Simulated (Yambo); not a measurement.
Yambo run on CaGaGeH (space group P3m1, No. 156). The wavefunctions are PBE (stringent potentials; pw.x of Quantum ESPRESSO, ONCV potentials, scalar-relativistic) ones on a 3×3×4 mesh (27 occupied bands); a = b = 4.1054 Å, c = 4.6389 Å, α = β = 90.00°, γ = 120.00°.

Yambo input:

```
rim_cut
gw0
dyson
el_el_corr
HF_and_locXC
ppa
em1d
RandQpts= 1000000
RandGvec= 1 Ry
EXXRLvcs= 124 Ry
VXCRLvcs= 496 Ry
Chimod= "HARTREE"
% BndsRnXp
 10 | 323 |
%
NGsBlkXp= 15 Ry
% LongDrXp
 1.0 | 1.0 | 1.0 |
%
PPAPntXp= 27.2114 eV
% GbndRnge
 1 | 175 |
%
GTermKind= "BG"
DysSolver= "n"
ExtendOut
% QPkrange
 3 | 3 | 27 | 28 |
 7 | 7 | 28 | 28 |
%
```

k points by index: 3 = A, 7 = K.

Resulting energies as the program prints them:

```
#    K-point    Band    Eo [eV]    E [eV]    E-Eo [eV]    Vxc [eV]    Vnlxc [eV]    Sc|Eo [eV]    Sc|E [eV]    dSc/dw|Eo [eV]    Re(Z)    Im(Z)
#
    3    27    0.000000    -0.512238    -0.512238    -12.22253    -13.24115    0.367641    0.506380    -7.369346    0.786892    -0.001435
    3    28    0.922477    0.998696    0.076219    -13.90778    -9.573149    -4.238195    -4.258410    -7.206466    0.790616    -0.001394
    7    28    0.520671    0.632148    0.111476    -11.55026    -7.479390    -3.930539    -3.959390    -7.035510    0.794562    -0.001425
```
(The two width columns are left out.) Convergence of these settings isn't established.

Spin-orbit coupling is not included.

Geometry relaxed with PBEsol.
